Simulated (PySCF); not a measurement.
Gas-phase reaction: BI₃ + 3 H = 3 HI + B

Energies from PySCF, thermal terms from the rigid-rotor harmonic-oscillator model, ideal gas at 1 bar. † marks an energy on the PBE0/def2-TZVP geometry and frequencies; other levels use their own. CCSD(T) freezes the core. Open shells (unrestricted): H (multiplicity 2), B (multiplicity 2, electronic degeneracy 6); the rest are closed-shell singlets. Spin-orbit splitting is ignored; it lowers the true energy and changes the entropy of B. B3LYP is the form with VWN-RPA correlation. I: scalar-relativistic def2 core potential, no spin-orbit coupling. CCSD(T) isn't extrapolated to the basis-set limit; its ΔH°(298 K) is -23.4 kJ in def2-SVP and -41.4 kJ in def2-TZVPP. The harmonic model lacks anharmonicity and excited electronic states, which grow with temperature; levels with a mode under 35 cm⁻¹ are left out. Soft modes under 120 cm⁻¹ make the harmonic entropy rough for BI₃.

```csv
level,"ΔE electronic, kJ","ΔH°(298 K), kJ","ΔS°(298 K), J/K","ΔG°(800 K), kJ"
B3LYP/def2-TZVP†,-84,-58,79,-113
BLYP/def2-TZVP†,-82,-56,79,-112
CCSD(T)/def2-SVP†,-49,-23,79,-79
PBE0/def2-SVP†,14,40,79,-15
PBE0/def2-TZVP,-5,21,79,-34
r2SCAN/def2-TZVP†,-10,15,79,-40
```
ΔH° is lowest at B3LYP/def2-TZVP† and highest at PBE0/def2-SVP†. No reference value is set beside these.
